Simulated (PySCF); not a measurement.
Gas-phase reaction: 4 CF + 3 C2H4 ⇌ 4 CHF + 2 C3H4 (propyne)

Energies from PySCF, thermal terms from the rigid-rotor harmonic-oscillator model, ideal gas at 1 bar. † marks an energy on the PBE0/def2-TZVP geometry and frequencies; other levels use their own. MP2 freezes the core. 6-31G* has spherical d functions here. Open shells (unrestricted): CF (multiplicity 2, electronic degeneracy 4); the rest are closed-shell singlets. Spin-orbit splitting is ignored; it lowers the true energy and changes the entropy of CF. B3LYP is the form with VWN-RPA correlation. CHF: computed as isolated molecules; such fragments, hydroxides, amides, oligomers or adducts are transient or little studied in the gas. MP2 isn't extrapolated to the basis-set limit; its ΔH°(298 K) is -163.2 kJ in def2-SVP and -189.8 kJ in def2-TZVPP. The harmonic model lacks anharmonicity and excited electronic states, which grow with temperature; levels with a mode under 35 cm⁻¹ are left out.

```
level               ΔE electronic, kJ  ΔH°(298 K), kJ  ΔS°(298 K), J/K  ΔG°(1600 K), kJ
------------------  -----------------  --------------  ---------------  ---------------
B3LYP/6-31G*                      -96            -108             -121               75
B3LYP/def2-TZVP†                 -115            -126             -123               61
HF/def2-TZVP†                      80              68             -123              255
M06-2X/def2-TZVP†                -169            -180             -123                7
MP2/def2-SVP†                    -151            -163             -123               24
MP2/def2-TZVPP†                  -178            -190             -123               -3
ωB97X-V/def2-TZVP†               -131            -143             -123               44
```
ΔH° is lowest at MP2/def2-TZVPP† and highest at HF/def2-TZVP†. No reference value is set beside these.
